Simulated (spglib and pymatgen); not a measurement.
LiCrCdF6 structure problem

```
CELL_PARAMETERS angstrom
      5.21220     0.00000     0.00000
     -2.60610     4.51390     0.00000
      0.00000     0.00000     9.71062
ATOMIC_POSITIONS crystal
  Li 0.33333 0.66667 0.75000
  Li 0.66667 0.33333 0.25000
  Cr 0.66667 0.33333 0.75000
  Cr 0.33333 0.66667 0.25000
  Cd 0.00000 0.00000 0.50000
  Cd 0.00000 0.00000 0.00000
  F  0.65377 0.01582 0.63849
  F  0.34623 0.98418 0.36151
  F  0.98418 0.63796 0.63849
  F  0.01582 0.36204 0.36151
  F  0.36204 0.34623 0.63849
  F  0.63796 0.65377 0.36151
  F  0.98418 0.34623 0.86151
  F  0.01582 0.65377 0.13849
  F  0.36204 0.01582 0.86151
  F  0.63796 0.98418 0.13849
  F  0.65377 0.63796 0.86151
  F  0.34623 0.36204 0.13849
```

### Question
Compute the reciprocal basis b1, b2, b3 (a_i·b_j = 2π δ_ij).

### Answer
rows in 1/Å:
```
1.2055  0.6960  0.0000
0.0000  1.3920  0.0000
0.0000  0.0000  0.6470
```

Zone volume 1.086 Å⁻³.

### Question
How many irreducible k-points remain of a Γ-centred 12×12×4 mesh, with time reversal?

### Answer
69 of 576.

### Question
Give a standard band path and its points in this reciprocal basis.

### Answer
This is not unique; one that fits is the path of Hinuma et al. (seekpath, lattice type hP1): Γ–M, M–K, K–Γ, Γ–A, A–L, L–H, H–A, L–M, H–K, K–H_2.

| point | k1 | k2 | k3 |
|---|---|---|---|
| Γ | 0.0000 | 0.0000 | 0.0000 |
| M | 0.5000 | 0.0000 | 0.0000 |
| K | 0.3333 | 0.3333 | 0.0000 |
| A | 0.0000 | 0.0000 | 0.5000 |
| L | 0.5000 | 0.0000 | 0.5000 |
| H | 0.3333 | 0.3333 | 0.5000 |
| H_2 | 0.3333 | 0.3333 | -0.5000 |

Coordinates from mp-1211098 of the Materials Project (computed, not measured). Worked out with spglib and pymatgen to 0.01 Å.
